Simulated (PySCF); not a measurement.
Gas-phase reaction: 2 SiH3Br + Br2 → 2 SiH2Br2 + H2

Energies from PySCF, thermal terms from the rigid-rotor harmonic-oscillator model, ideal gas at 1 bar. 'Table' is the NASA 1993 thermochemical table (part measured, part estimated). † marks an energy on the PBE0/def2-TZVP geometry and frequencies; other levels use their own. MP2 and CCSD(T) freeze the core. 6-31G* has spherical d functions here. All species are closed-shell singlets. B3LYP is the form with VWN-RPA correlation. Br: all electrons, no relativistic terms. MP2 isn't extrapolated to the basis-set limit; its ΔH°(298 K) is -266.4 kJ in def2-SVP and -282.5 kJ in def2-TZVPP. CCSD(T) isn't extrapolated to the basis-set limit; its ΔH°(298 K) is -241.3 kJ in def2-SVP and -257.4 kJ in def2-TZVPP. The harmonic model lacks anharmonicity and excited electronic states, which grow with temperature; levels with a mode under 35 cm⁻¹ are left out. Soft modes under 120 cm⁻¹ make the harmonic entropy rough for SiH2Br2. The table's entry may be an old estimate for SiH3Br, SiH2Br2 (not checked at source).

```tsv
level	ΔH°(298 K), kJ	minus table	ΔG°(2500 K), kJ
table	-255.2	-	-235.8
B3LYP/def2-TZVP†	-232.9	22.3	-216.8
CCSD(T)/def2-SVP†	-241.3	13.9	-225.2
HF/6-31G*	-235.5	19.7	-217.6
MP2/def2-SVP†	-266.4	-11.2	-250.3
MP2/def2-TZVPP†	-282.5	-27.3	-266.4
PBE0/def2-QZVP†	-249.1	6.1	-233.0
ωB97M-V/def2-TZVP†	-258.3	-3.1	-242.2
ωB97X-V/def2-TZVP†	-253.7	1.5	-237.6
```
